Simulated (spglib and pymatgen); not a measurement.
```yaml
crystal:
  lattice:
    - [3.72297, 0.00000, 0.00000]
    - [0.00000, 3.72297, 0.00000]
    - [0.00000, 0.00000, 3.72297]
  atoms:
    - { symbol: Dy, position: [0.50000, 0.50000, 0.50000] }
    - { symbol: Cd, position: [0.00000, 0.00000, 0.00000] }
```

Compute the reciprocal basis b1, b2, b3 (a_i·b_j = 2π δ_ij).

rows in 1/Å:
```
1.6877  0.0000  0.0000
0.0000  1.6877  0.0000
0.0000  0.0000  1.6877
```

Zone volume 4.807 Å⁻³.

How many irreducible k-points remain of a Γ-centred 12×12×12 mesh, with time reversal?

84 of 1728.

Give a standard band path and its points in this reciprocal basis.

Several could match; the one computed here: the path of Hinuma et al. (seekpath, lattice type cP2): Γ–X, X–M, M–Γ, Γ–R, R–X, R–M.

```csv
point,k1,k2,k3
Γ,0.0000,0.0000,0.0000
X,0.0000,0.5000,0.0000
M,0.5000,0.5000,0.0000
R,0.5000,0.5000,0.5000
```

The structure is the DFT-relaxed one (GGA, GGA+U or r2SCAN) of Materials Project entry mp-770. Analysis: spglib and pymatgen, 0.01 Å.
